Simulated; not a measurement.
The J_ij computed for MnIr, space group P4/mmm.

Method: PBEsol; plane-wave spin-polarised DFT, collinear, PAW, exchange couplings from one run's states; PAW set soft_1. Run with cutoff 420 eV, 7×14×12 k-mesh, Fermi-Dirac occupations, smearing width 0.1 eV, search for lower states off, 7×14×12 mesh for the sums, bands up to c64, rigid moments, strain -0.02, strain kind isotropic, PAW set soft 1, starting moments 2.8 -2.8 0 0 μB. Functional: PBEsol. The state is antiferromagnetic and need not be the lowest. Couplings at rigid moments, which can miss size and sign. The cell is a database entry; whether it is the phase that this substance takes at low temperature was not checked, so the results belong to this structure alone. The program's own search for lower states was off in the run that this rests on.

J_ij by shell of neighbours. Convention: E = -sum over ordered pairs i != j of J_ij e_i.e_j, unit vectors, each pair twice; J > 0 favours parallel moments.

```csv
from,to,distance (Å),count,J_ij (meV)
Mn1,Mn,2.67,4,-24.5
Mn1,Mn,3.57,2,6.11
Mn1,Mn,3.78,4,2.25
Mn1,Mn,4.46,8,-4.59
Mn1,Mn,5.20,8,4.66
Mn1,Mn,5.34,4,0.174
Mn1,Mn,5.97,8,-0.410
Mn1,Mn,6.43,8,0.00386
Mn1,Mn,6.96,16,-0.255
Mn1,Mn,7.14,2,-0.306
Mn1,Mn,7.56,4,0.686
Mn1,Mn,7.62,8,0.0618
Mn1,Mn,8.01,4,-0.477
Mn1,Mn,8.08,8,0.274
Mn1,Mn,8.36,8,-0.408
Mn1,Mn,8.45,8,0.0205
Mn1,Mn,8.77,8,-0.0931
Mn1,Mn,8.92,8,0.0139
Mn1,Mn,9.17,16,0.0252
Mn1,Mn,9.31,16,0.144
Mn1,Mn,9.63,8,-0.0150
Mn1,Mn,10.27,16,0.113
Mn1,Mn,10.40,8,-0.631
Mn1,Mn,10.69,4,-0.00924
Mn1,Mn,10.71,2,0.0264
Mn1,Mn,10.73,8,-0.0267
```

In doubt: couplings from runs with rigid moments are approximate, which bears on exchange couplings and what follows from them.

**Question.** What does this show?

The largest J_ij, -24.5 meV, joins Mn and Mn at 2.67 Å; values above a tenth of it reach out to 5.20 Å. The strongest coupling is negative, which favours opposed moments, and the two atoms that it joins are opposed in this run.

Measured cost of this study's runs, whether or not they are used above (PBEsol, spin-polarised, MnIr, cutoff 420 eV), all on 4 threads of Arm Neoverse V2, shared host:

| run | atoms | k-mesh | runs | wall time |
| --- | --- | --- | --- | --- |
| SCF | 2 | 14×14×12 | 1 | 6.3 s |
| SCF | 4 | 14×14×14 | 1 | 9.1 s |
| SCF | 4 | 7×14×12 | 1 | 4.8 s |
| SCF | 4 | 14×11×11 | 1 | 9.5 s |
| SCF | 4 | 14×14×6 | 1 | 5.2 s |
| SCF, exchange couplings and bands, from a saved state | 4 | 7×14×12 | 2 | 52 s to 15 min each |
| SCF, exchange couplings and bands | 4 | 7×14×12 | 6 | 49 to 59 s each |

Each time is that of one step. Some steps read the files of earlier runs, which need not all be listed here.

[Logs and program files are shortened in this print: banners, set-up blocks, solver, clock and traceback lines can be left out without a mark of their own.]

[Logs are printed without paths, hosts, clocks, repeated set-up lines and the standing remarks that a program may print on its own settings, such as how far it seeks lower states.]

[Hosts, paths, dates, database ids (printed as entryN), source tags and the programs' standing remarks are cut or masked in the printed files.]

[Where a cell is said to come from a database of computed structures, the database is the Materials Project.]
